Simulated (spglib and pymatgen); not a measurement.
## ErAgPb structure problem

Space group P-62m (No. 189); a = b = 7.456 Å, c = 4.496 Å, α = β = 90.00°, γ = 120.00°

| atom | site | symmetry | x | y | z |
|---|---|---|---|---|---|
| Er | 3g | m2m | 0.4270 | 0.4270 | 0.5000 |
| Ag | 3f | m2m | 0.0000 | 0.2472 | 0.0000 |
| Pb | 1b | -62m | 0.0000 | 0.0000 | 0.5000 |
| Pb | 2c | -6.. | 0.3333 | 0.6667 | 0.0000 |

### Question
Compute the powder pattern for neutron radiation (λ = 1.5401 Å).

### Answer
Simulated powder pattern, neutron, λ = 1.5401 Å (kinematic, ideal powder, no thermal factors, coherent scattering alone; the 30 strongest lines at most, above 1 %, up to 2θ = 90°):

```tsv
2θ (°)	I/Imax (%)	hkl
23.84	10.0	(1 1 -2 0)
31.13	53	(1 1 -2 1)
34.15	100	(2 0 -2 1)
36.78	30	(2 1 -3 0)
40.07	34	(0002)
41.93	29	(3 0 -3 0)
42.08	35	(2 1 -3 1)
47.16	5.7	(1 1 -2 2)
48.80	14	(2 2 -4 0)
50.93	9.9	(3 1 -4 0)
55.14	18	(3 1 -4 1)
55.52	29	(2 1 -3 2)
59.38	32	(3 0 -3 2)
64.91	18	(2 2 -4 2)
66.25	20	(4 1 -5 0)
66.37	50	(3 2 -5 1)
66.70	13	(3 1 -4 2)
67.26	14	(1 1 -2 3)
69.01	31	(2 0 -2 3)
69.88	17	(4 1 -5 1)
71.93	7.7	(4 0 -4 2)
74.17	15	(2 1 -3 3)
76.58	8.3	(3 3 -6 0)
76.69	14	(5 0 -5 1)
80.33	31	(4 1 -5 2)
81.67	16	(4 2 -6 1)
84.14	10	(3 1 -4 3)
86.49	11	(0004)
86.58	21	(5 1 -6 1)
86.89	8.6	(5 0 -5 2)
```

Structure: Materials Project mp-16745, relaxed with DFT. By spglib and pymatgen, symprec 0.01 Å.
